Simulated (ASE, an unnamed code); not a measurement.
## Al2P3H3O9 (P6_3/m) (136 atoms): geometry optimisation

Aim: bring Al2P3H3O9 (P6_3/m) (136 atoms) to a nearby minimum of the energy and see what moves.

Program: the unnamed code. Level of theory: Kohn-Sham DFT, RPBE+D4, PAW (set soft_2), plane waves. Results are calculated unless marked as measured.

### Step 1. The starting structure

The cell holds 136 atoms: 16 Al, 24 H, 24 P and 72 O. Its edges and angles: a = 15.716 Å, b = 15.716 Å, c = 7.086 Å, α = 90.0°, β = 90.0°, γ = 120.0°. It derives from Al2P3H3O9 (P6_3/m), repeated 2×2×1. Al2P3H3O9, space group P6_3/m, structure from the Crystallography Open Database, 2 x 2 x 1 conventional cells; every coordinate displaced by a Gaussian of 0.03 Å.

### Step 2. Single point at the start

The forces at the start show how far the geometry lies from a minimum of this functional.

input.yaml reads:

```yaml
crystal:
  lattice:
    - [15.716, 0.0, 0.0]
    - [-7.858, 13.61046, 0.0]
    - [0.0, 0.0, 7.086]
  atoms:
    - { symbol: Al, position: [0.16892, 0.33339, 0.94855] }
    - { symbol: Al, position: [0.33376, 0.16707, 0.4415] }
    - { symbol: Al, position: [0.32902, 0.16325, 0.05984] }
    - { symbol: Al, position: [0.16588, 0.33363, 0.54739] }
    - { symbol: H, position: [0.09262, 0.091, 0.24616] }
    - { symbol: H, position: [0.41181, 0.00787, 0.24279] }
    - { symbol: H, position: [0.49708, 0.40806, 0.24678] }
    - { symbol: H, position: [0.40649, 0.41266, 0.7495] }
    - { symbol: H, position: [0.08921, 0.49388, 0.75475] }
    - { symbol: H, position: [0.00599, 0.09607, 0.74945] }
    - { symbol: P, position: [0.02812, 0.34688, 0.25305] }
    - { symbol: P, position: [0.15128, 0.17624, 0.2531] }
    - { symbol: P, position: [0.31925, 0.47225, 0.24646] }
    - { symbol: P, position: [0.47212, 0.15193, 0.75323] }
    - { symbol: P, position: [0.34132, 0.31854, 0.74708] }
    - { symbol: P, position: [0.17644, 0.02423, 0.74588] }
    - { symbol: O, position: [0.08207, 0.35814, 0.06796] }
    - { symbol: O, position: [0.1404, 0.22196, 0.06834] }
    - { symbol: O, position: [0.2776, 0.4137, 0.06347] }
    - { symbol: O, position: [0.41504, 0.13788, 0.57086] }
    - { symbol: O, position: [0.36252, 0.28032, 0.56519] }
    - { symbol: O, position: [0.22083, 0.08257, 0.56702] }
    - { symbol: O, position: [0.41832, 0.1364, 0.92744] }
    - { symbol: O, position: [0.36216, 0.27582, 0.92795] }
    - { symbol: O, position: [0.22347, 0.08683, 0.92932] }
    - { symbol: O, position: [0.08271, 0.35778, 0.42843] }
    - { symbol: O, position: [0.13555, 0.22007, 0.43066] }
    - { symbol: O, position: [0.27771, 0.41309, 0.42604] }
    - { symbol: O, position: [0.43362, 0.23947, 0.2479] }
    - { symbol: O, position: [0.25988, 0.18929, 0.24359] }
    - { symbol: O, position: [0.3114, 0.06825, 0.24647] }
    - { symbol: O, position: [0.06926, 0.25925, 0.75152] }
    [... 98 atom lines left out ...]
    - { symbol: O, position: [0.93079, 0.74181, 0.25015] }
    - { symbol: O, position: [0.75677, 0.69039, 0.23967] }
    - { symbol: O, position: [0.80777, 0.56772, 0.25285] }
    - { symbol: O, position: [0.56781, 0.75987, 0.74754] }
    - { symbol: O, position: [0.74074, 0.80737, 0.74704] }
    - { symbol: O, position: [0.69172, 0.93351, 0.74179] }
kpoints:
  mp_grid: { grid: [1, 1, 2] }
hamiltonian:
  xc: rpbe
  dispersion: d4
scf:
  occupations: { method: gaussian, width: 0.05 }
output:
  forces: true
  stress: true
  populations: true
  dos:
    method: { smearing: { sigma: 0.15 } }
    de: 0.1
    projected: { site_lists: { Al: [Al], H: [H], O: [O], P: [P] } }
  eigenvalues: true
```

Launch:

```console
$ dft run input.yaml --threads 4 --pin off --max-ram 8192MiB --backend cpu --events-out ev --progress --plain --runs-dir out
```

Numbers of over 12 decimals in the logs are rounded to 6 here.

The program printed:

```text
Engine: dft, aarch64-unknown-linux-gnu
Pseudopotentials: kind: paw
Pseudopotential: Al, paw, valence charge 3, recommended cutoff 420 eV (normal), Al.paw
Pseudopotential: H, paw, valence charge 1, recommended cutoff 420 eV (normal), H.paw
Pseudopotential: P, paw, valence charge 5, recommended cutoff 420 eV (normal), P.paw
Pseudopotential: O, paw, valence charge 6, recommended cutoff 420 eV (normal), O.paw
[... 5 lines on functional and potentials left out ...]
Crystal: 136 atoms, lattice volume = 1515.709 Å³
Basis set: ecut = 420 eV, 29669 PW (Γ), exchange–correlation on 216×216×96 points (8 copies of the dense FFT grid, shifted against one another)
Bands: 448, of which v1, the nominal top of the filled ones, is band 312 counted from 1 (311 counted from 0)
Symmetry: 1 space group operations
Space group: P1 (ITA 1), of the structure as read, at distance tolerance 1.1e-4 Å
k-points: 2
[... 12 lines on functional and potentials left out ...]
Initial density: superposition of atomic densities (neutral atoms: chi_scale 0, normalization atom), corrected by the library's trained network
Initial wavefunctions: pseudopotential atomic-orbital guess
Functional: x = rpbe, c = pbe(β = 0.066725)
SCF iter   1: F=—  HF=-68358.826817 eV  |F-HF|=—  |Δ(HF+E_count)|=         —  Δρ=4.58e-3  dr2=2.89e-1  ethr=1.77e-3  ⟨swp⟩=7.0  Hψ=4774  notcnv=0  defer=154
preconditioner: auto → Resta (q_TF=auto, 2.353 Å⁻¹)  ε∞=3.0  [insulator: Δε(μ)=6.538 eV  Ē_g=16.897 eV  σ=0.050 eV  W_gap=1.00  n_scr=334 (ndim 8)  ℏωp=23.8 eV  f_vac=0.133  D(μ)=0.00/eV (n_scr^D=0)  ε∞_Penn≈3.0]
SCF iter   2: F=—  HF=-68358.825335 eV  |F-HF|=—  |Δ(HF+E_count)|=   1.48e-3  Δρ=2.29e-3  dr2=5.40e-2  ethr=4.64e-5  ⟨swp⟩=3.0  Hψ=1470  notcnv=0  defer=256
SCF iter   3: F=—  HF=-68358.846101 eV  |F-HF|=—  |Δ(HF+E_count)|=   2.08e-2  Δρ=8.03e-4  dr2=1.12e-2  ethr=8.66e-6  ⟨swp⟩=3.5  Hψ=1311  notcnv=0  defer=256
SCF iter   4: F=—  HF=-68358.848871 eV  |F-HF|=—  |Δ(HF+E_count)|=   2.77e-3  Δρ=1.91e-4  dr2=6.03e-4  ethr=1.79e-6  ⟨swp⟩=2.5  Hψ=1137  notcnv=0  defer=256
SCF iter   5: F=—  HF=-68358.848867 eV  |F-HF|=—  |Δ(HF+E_count)|=   3.67e-6  Δρ=1.34e-4  dr2=2.05e-4  ethr=9.66e-8  ⟨swp⟩=2.0  Hψ=1272  notcnv=0  defer=256
SCF iter   6: F=—  HF=-68358.848793 eV  |F-HF|=—  |Δ(HF+E_count)|=   7.38e-5  Δρ=2.84e-5  dr2=1.01e-5  ethr=3.29e-8  ⟨swp⟩=2.0  Hψ=1257  notcnv=0  defer=256
SCF iter   7: F=—  HF=-68358.850478 eV  |F-HF|=—  |Δ(HF+E_count)|=   1.68e-3  Δρ=8.63e-6  dr2=1.11e-6  ethr=1.62e-9  ⟨swp⟩=3.0  Hψ=1558  notcnv=0  defer=256
SCF iter   8: F=—  HF=-68358.850478 eV  |F-HF|=—  |Δ(HF+E_count)|=   4.91e-7  Δρ=4.57e-6  dr2=2.60e-7  ethr=1.78e-10  ⟨swp⟩=2.0  Hψ=1255  notcnv=0  defer=256
SCF iter   9: F=-68358.850478 eV  HF=-68358.850478 eV  |F-HF|=2.05e-9  |Δ(HF+E_count)|=   5.91e-8  Δρ=1.62e-6  dr2=3.57e-8  ethr=1.60e-11  ⟨swp⟩=18.0  Hψ=6285  notcnv=0
SCF 1 converged in 9 iterations: F = -68358.850478 eV  dr2 = 3.57e-8
  greatest PAW one-centre occupation: 0.875 electrons in one spin orbital (limit 2), on the O atom at site 94 (counted from 0), in its partial waves of l = 0
SCF converged after 9 iterations
Free energy (F): -68358.850478 eV
Harris-Foulkes:  -68358.850478 eV  (|F-HF|=2.05e-9)
Internal energy: -68358.850478 eV  (E = F + TS)
E sigma→0 (E₀):  -68358.850478 eV
Fermi energy:    6.201454 eV
--- Per-component energies (eV) ---
  E_band       = -2554.137316
  E_kinetic    = 15606.975017
  E_local      = -43580.048192  (includes V_loc(G=0)·N_el)
  E_nonlocal   = 4335.306651
  E_hartree    = 16542.033978
  E_xc         = -7797.645101
  E_vxc        = -9150.701759  (∫ρ·V_xc dr)
  E_paw        = -32815.618875  (= ΣΔE_a)
  E_vpaw       = -2849.880059  (= ΣTr[D̂ρ^β])
  E_aug_tail   = 0.143646  (compensation charges beyond the density's cutoff)
  E_ewald      = -20599.700712
  E_disp       = -47.782612  (pairwise vdW)
  E_core_change = -2.514277  (= ΣΔE_core)
  E_smearing   = -0.000000  (= −TS)
  E_closure    = -0.000000  (closes the sum)
  Σ components = -68358.850478   (vs F -68358.850478, Δ=0.00e0)
--- Forces (eV/Å), atoms counted from 1 ---
  atom   1  Al    -1.15533024    -0.59549847    -1.07978756
  atom   2  Al     0.29801177     0.25305870     0.38114982
  atom   3  Al     1.29936482     0.92767352    -0.84288857
  atom   4  Al     0.31624544    -0.19543178     1.85776842
  atom   5  H     -1.61185681    -7.92393110    -0.11269723
  atom   6  H      4.57625078     1.45012862     0.01960504
  atom   7  H     -3.40726390     2.85809205     0.02282250
  atom   8  H      0.46929453     2.40674096     0.06997861
  atom   9  H     -1.45266874    -0.51107453    -0.02708980
  atom  10  H      6.05938520    -5.31861915     0.06575436
  atom  11  P      0.86569755    -3.85207047    -2.73046210
  atom  12  P      2.90980556     9.14394159    -1.57937448
  atom  13  P     -5.47504202    -0.74444942    -0.94141419
  atom  14  P     -1.57384595     4.64669191    -3.30575589
[...]
atom 135  O     -0.08101252    -0.10728616     0.23628919
  atom 136  O      0.86454971    -1.18768092     0.98532358
  max |Σ_I F_I| component: 4.61e-5 eV/Å
--- Stress (GPa, compression-positive) ---
        9.922951      -0.322364       0.825407
       -0.322383       8.754591      -0.317091
        0.825407      -0.317096       5.165720
  P = ⅓ Tr σ = 7.9478 GPa (79.478 kbar)
--- Band table (eV) ---
  k-point 0: bands = ["-17.5210", "-17.4085", "-17.3682", "-17.3407", [... 432 levels ...], "15.1030", "15.1463", "15.1735", "15.1895", "15.2460", "15.2697", "15.2876", "15.3337", "15.3528", "15.6265", "15.7391", "15.7924"]
  k-point 1: bands = ["-17.3509", "-17.3182", "-17.2687", "-17.2537", [... 432 levels ...], "15.2229", "15.2368", "15.2500", "15.3177", "15.3371", "15.3595", "15.3680", "15.4159", "15.4308", "15.4702", "15.5086", "15.5319"]
--- Löwdin populations: 136 sites ---
  site symbol       q [e]
     0     Al      1.6924
     1     Al      1.6981
     2     Al      1.6960
[...]
135      O      6.7785
  spilling = 0.016845 (of n_electrons = 624.000000)
```

It took 2.4 min on 4 threads of Arm Neoverse N1, shared host; peak memory 6.1 GiB.

In the SCF lines HF is the Harris–Foulkes energy and dr2 the Hartree energy of the density residual, in eV; the loop may stop once dr2 is under the threshold and the program's other checks hold. Hψ counts applications of the Hamiltonian.

Numbers from this run:

- free energy: -68358.8505 eV
- free energy per atom: -502.6386 eV/atom
- SCF cycles: 9
- pressure: 7.948 GPa
- r.m.s. force component: 1.927 eV/Å
- longest force: 10.29 eV/Å
- Fermi energy: 6.201 eV
- gap (highest filled to lowest empty level): 6.382 eV
- spilling of the projection: 0.01684

The r.m.s. force component of 1.9 eV/Å and the pressure of 7.9 GPa set the starting point.

Neighbours are counted within 1.98 Å (O-P), 2.43 Å (O-Al), 1.73 Å (H-P).

Length of the force by element and coordination:

| element | coordination | atoms | mean length of the force (eV/Å) | spread | least | most |
| --- | --- | --- | --- | --- | --- | --- |
| Al | all | 16 | 1.28 | 0.585 | 0.524 | 2.55 |
| H | all | 24 | 4.19 | 1.82 | 1.54 | 8.12 |
| O | all | 72 | 1.54 | 1.28 | 0.0931 | 5.49 |
| O | 2 | 48 | 1.71 | 1.36 | 0.172 | 5.49 |
| O | 3 | 24 | 1.21 | 1.01 | 0.0931 | 4.53 |
| P | all | 24 | 4.89 | 2.23 | 1.20 | 10.3 |

### Step 3. Cell and atoms relaxed

Cell and atoms are freed together, to release stress as well as forces.

input.yaml, the sections that differ from step 2:

```yaml
output:
  forces: true
relax:
  f_tol: 0.03
  max_steps: 200
  cell: {}
# crystal, kpoints, hamiltonian, scf: as in step 2
```

The program printed:

```text
[...]
Crystal: 136 atoms, lattice volume = 1515.709 Å³
Basis set: ecut = 420 eV, 29669 PW (Γ), exchange–correlation on 216×216×96 points (8 copies of the dense FFT grid, shifted against one another)
Bands: 448, of which v1, the nominal top of the filled ones, is band 312 counted from 1 (311 counted from 0)
Symmetry: 1 space group operations
[...]
k-points: 2
[...]
SCF iter   1: F=—  HF=-68358.826818 eV  |F-HF|=—  |Δ(HF+E_count)|=         —  Δρ=4.58e-3  dr2=2.89e-1  ethr=1.77e-3  ⟨swp⟩=7.0  Hψ=4774  notcnv=0  defer=154
[...]
SCF iter   9: F=-68358.850478 eV  HF=-68358.850478 eV  |F-HF|=2.10e-9  |Δ(HF+E_count)|=   5.91e-8  Δρ=1.62e-6  dr2=3.57e-8  ethr=1.60e-11  ⟨swp⟩=4.0  Hψ=2586  notcnv=0
SCF 1 converged in 9 iterations: F = -68358.850478 eV  dr2 = 3.57e-8
[...]
relax step   1: F+E_penalty+E_count = -68358.85047820 eV  Δ(F+E_penalty+E_count) = +0.000e0 eV  max|allowed force component| = 9.940e0 eV/Å  Δτ_max = 0.0000 Å  P = +7.948 GPa  Ω = 1515.709 Å³  (9 SCF iters, dr2 threshold 1.00e-7 eV, accepted)
[... from here on, the SCF cycles and remarks between the steps are left out ...]
relax step   2: F+E_penalty+E_count = -68366.88880970 eV  Δ(F+E_penalty+E_count) = -8.038e0 eV  max|allowed force component| = 4.244e0 eV/Å  Δτ_max = 0.1248 Å  P = +3.466 GPa  Ω = 1513.349 Å³  energy of the carried Pulay correction = +7.627e-3 eV  (7 SCF iters, dr2 threshold 1.36e-5 eV, accepted)
relax step   3: F+E_penalty+E_count = -68369.47994849 eV  Δ(F+E_penalty+E_count) = -2.591e0 eV  max|allowed force component| = 1.154e0 eV/Å  Δτ_max = 0.2000 Å  P = -1.149 GPa  Ω = 1507.902 Å³  energy of the carried Pulay correction = +2.527e-2 eV  (7 SCF iters, dr2 threshold 1.36e-5 eV, accepted)
relax step   4: F+E_penalty+E_count = -68370.03025017 eV  Δ(F+E_penalty+E_count) = -5.503e-1 eV  max|allowed force component| = 2.790e-1 eV/Å  Δτ_max = 0.0545 Å  P = +0.150 GPa  Ω = 1489.863 Å³  energy of the carried Pulay correction = +8.416e-2 eV  (7 SCF iters, dr2 threshold 1.36e-5 eV, accepted)
relax step   5: F+E_penalty+E_count = -68370.10129107 eV  Δ(F+E_penalty+E_count) = -7.104e-2 eV  max|allowed force component| = 1.755e-1 eV/Å  Δτ_max = 0.0642 Å  P = -0.163 GPa  Ω = 1488.777 Å³  energy of the carried Pulay correction = +8.773e-2 eV  (7 SCF iters, dr2 threshold 4.86e-6 eV, accepted)
relax step   6: F+E_penalty+E_count = -68370.15148454 eV  Δ(F+E_penalty+E_count) = -5.019e-2 eV  max|allowed force component| = 1.019e-2 eV/Å  Δτ_max = 0.0268 Å  P = +0.023 GPa  Ω = 1481.008 Å³  energy of the carried Pulay correction = +1.133e-1 eV  (6 SCF iters, dr2 threshold 1.92e-6 eV, accepted)
relax step   7: F+E_penalty+E_count = -68370.15251279 eV  Δ(F+E_penalty+E_count) = -1.028e-3 eV  max|allowed force component| = 4.802e-3 eV/Å  Δτ_max = 0.0085 Å  P = +0.010 GPa  Ω = 1480.897 Å³  energy of the carried Pulay correction = +1.137e-1 eV  (7 SCF iters, dr2 threshold 8.29e-9 eV, accepted)
relax step   8: F+E_penalty+E_count = -68370.04544576 eV  Δ(F+E_penalty+E_count) = +1.071e-1 eV  max|allowed force component| = 4.535e-3 eV/Å  Δτ_max = 0.0000 Å  P = -0.116 GPa  Ω = 1480.897 Å³  stress off target by 1.57e-1 GPa  SCF on the basis re-selected at this cell (its energy is not comparable with the rows above)  (6 SCF iters)
relax step   9: F+E_penalty+E_count = -68370.06740177 eV  Δ(F+E_penalty+E_count) = -2.196e-2 eV  max|allowed force component| = 9.769e-3 eV/Å  Δτ_max = 0.0088 Å  P = -0.001 GPa  Ω = 1475.422 Å³  energy of the carried Pulay correction = +1.887e-2 eV  (7 SCF iters, dr2 threshold 6.19e-8 eV, accepted)
relax step  10: F+E_penalty+E_count = -68370.05472988 eV  Δ(F+E_penalty+E_count) = +1.267e-2 eV  max|allowed force component| = 9.798e-3 eV/Å  Δτ_max = 0.0000 Å  P = -0.014 GPa  Ω = 1475.422 Å³  stress off target by 2.80e-2 GPa  SCF on the basis re-selected at this cell (its energy is not comparable with the rows above)  (4 SCF iters)
[...]
SCF converged after 4 iterations
Free energy (F): -68370.054730 eV
[...]
Internal energy: -68370.054730 eV  (E = F + TS)
E sigma→0 (E₀):  -68370.054730 eV
Fermi energy:    6.424456 eV
[...]
--- Forces (eV/Å), atoms counted from 1 ---
  atom   1  Al     0.00041850    -0.00067940     0.00408061
  atom   2  Al     0.00095884    -0.00007334     0.00429875
  atom   3  Al    -0.00077573     0.00031934    -0.00421950
  atom   4  Al    -0.00010912     0.00055201    -0.00502278
  atom   5  H     -0.00018663     0.00296671    -0.00031660
  atom   6  H     -0.00241132    -0.00104455    -0.00002281
  atom   7  H      0.00254041    -0.00178004     0.00021275
  atom   8  H     -0.00044620    -0.00338675     0.00026591
  atom   9  H      0.00257444     0.00152781     0.00029099
  atom  10  H     -0.00245055     0.00162779    -0.00023569
  atom  11  P      0.00119227     0.00838505    -0.00059366
  atom  12  P     -0.00667491    -0.00372764    -0.00057694
  atom  13  P      0.00683998    -0.00381706     0.00040728
  atom  14  P     -0.00054159    -0.00800818    -0.00043444
[...]
atom 135  O     -0.00423987    -0.00210827     0.00012459
  atom 136  O      0.00347065    -0.00299745    -0.00041103
  max |Σ_I F_I| component: 3.60e-6 eV/Å
--- Stress (GPa, compression-positive) ---
       -0.026803      -0.000152       0.000509
       -0.000143      -0.027962       0.000060
        0.000509       0.000060       0.013914
  P = ⅓ Tr σ = -0.0136 GPa (-0.136 kbar)
--- Relaxed structure (8 steps of the walk, 8 accepted, 2 SCFs on fresh bases) ---
  F+E_penalty+E_count = -68370.05472988 eV   max|allowed force component| = 9.798e-3 eV/Å   (the final SCF, on the basis selected at the relaxed cell)
  cell:  # Å, volume = 1475.4224 Å³
    - [15.450638, -0.000248764, -0.000169324]
    - [-7.725535, 13.381451, -4.265853372324253e-5]
    - [-7.634451204284314e-5, -6.628677837454121e-5, 7.136262]
  atoms:
    - { symbol: Al, position: [0.166401, 0.333141, 0.944278] }
    - { symbol: Al, position: [0.333133, 0.166570, 0.444264] }
    - { symbol: Al, position: [0.333126, 0.166578, 0.055046] }
    - { symbol: Al, position: [0.166389, 0.333130, 0.555065] }
[...]
- { symbol: O, position: [0.697767, 0.936131, 0.749690] }
```

Run time: 13 min. Hardware: 4 threads; peak memory 6.2 GiB; 49 min of CPU time.

Step by step:

| step | energy less that of the first step (eV) | largest force component (eV/Å) | pressure (GPa) | volume (Å³) |
| --- | --- | --- | --- | --- |
| 1 | 0.0000 | 9.9396 | 7.95 | 1515.71 |
| 2 | -8.0383 | 4.2436 | 3.47 | 1513.35 |
| 3 | -10.6295 | 1.1537 | -1.15 | 1507.90 |
| 4 | -11.1798 | 0.2790 | 0.15 | 1489.86 |
| 5 | -11.2508 | 0.1755 | -0.16 | 1488.78 |
| 6 | -11.3010 | 0.0102 | 0.02 | 1481.01 |
| 7 | -11.3020 | 0.0048 | 0.01 | 1480.90 |
| 8* | -11.1950 | 0.0045 | -0.12 | 1480.90 |
| 9 | -11.2169 | 0.0098 | 0.00 | 1475.42 |
| 10* | -11.2043 | 0.0098 | -0.01 | 1475.42 |

Relaxation steps marked * repeat the geometry before them on a plane-wave basis chosen anew for their cell, so energy and pressure can jump there.

| cell as run | before | after | change |
| --- | --- | --- | --- |
| a (Å) | 15.716 | 15.451 | -1.7 % |
| b (Å) | 15.716 | 15.451 | -1.7 % |
| c (Å) | 7.086 | 7.136 | +0.7 % |
| volume (Å³/atom) | 11.14 | 10.85 | -2.7 % |

The atoms that moved most (Å, as changes of fractional coordinates times the final cell):

| atom | dx | dy | dz | length |
| --- | --- | --- | --- | --- |
| H39 | 0.031 | -0.238 | -0.002 | 0.240 |
| H5 | 0.068 | -0.223 | 0.025 | 0.235 |
| H40 | 0.181 | 0.125 | -0.048 | 0.225 |
| H43 | -0.180 | -0.126 | -0.015 | 0.221 |
| H78 | 0.189 | -0.079 | 0.080 | 0.220 |
| H74 | 0.114 | 0.181 | 0.011 | 0.214 |
| H110 | -0.027 | 0.209 | -0.010 | 0.211 |
| H111 | -0.119 | -0.174 | -0.009 | 0.211 |

The relaxation changed the energy by -82.4 meV/atom, and atoms moved by 0.13 Å r.m.s., 0.24 Å at most.

(Continued in part 2 of 2.)

[Logs are printed without paths, hosts, clocks, repeated set-up lines and the standing remarks that a program may print on its own settings, such as how far it seeks lower states.]

[Hosts, paths, dates, database ids (printed as entryN), source tags and the programs' standing remarks are cut or masked in the printed files.]
